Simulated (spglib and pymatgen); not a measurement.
LuNiGe₃: a form to analyse

Space group Cmmm (No. 65); a = 4.083 Å, b = 21.533 Å, c = 4.046 Å, α = β = γ = 90.00°

```json
[
 {"atom": "Lu", "site": "4j", "symmetry": "m2m", "x": "0.5000", "y": "0.3310", "z": "0.5000"},
 {"atom": "Ni", "site": "4i", "symmetry": "m2m", "x": "0.0000", "y": "0.3884", "z": "0.0000"},
 {"atom": "Ge", "site": "4i", "symmetry": "m2m", "x": "0.0000", "y": "0.2829", "z": "0.0000"},
 {"atom": "Ge", "site": "4j", "symmetry": "m2m", "x": "0.5000", "y": "0.0574", "z": "0.5000"},
 {"atom": "Ge", "site": "4i", "symmetry": "m2m", "x": "0.0000", "y": "0.0577", "z": "0.0000"}
]
```

Q: List the spots of the zero-order Laue zone for the beam along [110].

A: one of each Friedel pair, out to 0.90 1/Å (kinematic intensities, thin crystal, no double diffraction; above 0.5 % of the strongest):

```
hkl      g (1/Å)  d (Å)  I (%)
-------  -------  -----  -----
002        0.494  2.023    100
3 -3 0     0.748  1.337    0.8
3 -3 1     0.788  1.270     18
3 -3 -1    0.788  1.270     18
3 -3 2     0.896  1.116    0.6
3 -3 -2    0.896  1.116    0.6
```

The structure is the DFT-relaxed one (GGA, GGA+U or r2SCAN) of Materials Project entry mp-1079715. Worked out with spglib and pymatgen to 0.01 Å.
